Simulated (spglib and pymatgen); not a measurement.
An unreduced description of a crystal follows.

```cif
data_AgTe2Y
_chemical_formula_sum 'Ag1 Te2 Y1'
_space_group_name_H-M_alt 'P 1'
_space_group_IT_number 1
_cell_length_a 4.47962
_cell_length_b 10.67165
_cell_length_c 8.58779
_cell_angle_alpha 23.906
_cell_angle_beta 105.118
_cell_angle_gamma 90.000
loop_
_space_group_symop_operation_xyz
  'x, y, z'
loop_
_atom_site_label
_atom_site_type_symbol
_atom_site_fract_x
_atom_site_fract_y
_atom_site_fract_z
_atom_site_occupancy
Ag1 Ag 0.58570 0.05439 0.59630 1
Te1 Te 0.76279 0.54397 0.95047 1
Te2 Te 0.96122 0.67887 0.34734 1
Y1 Y 0.84950 0.12393 0.12389 1
```

Q: Find the space group, the conventional cell and the occupied Wyckoff positions.

A: Trigonal, point group 3m, Pearson symbol hP4; the primitive cell holds 4 atoms. Sites, in one of the equivalent choices of origin:

Space group P3m1 (No. 156); a = b = 4.480 Å, c = 7.327 Å, α = β = 90.00°, γ = 120.00°

```tsv
atom	site	symmetry	x	y	z
Y	1a	3m.	0.0000	0.0000	0.9843
Ag	1b	3m.	0.3333	0.6667	0.3871
Te	1b	3m.	0.3333	0.6667	0.7627
Te	1c	3m.	0.6667	0.3333	0.2309
```

Coordinates from mp-1215907 of the Materials Project (computed, not measured). Analysis: spglib and pymatgen, 0.01 Å.
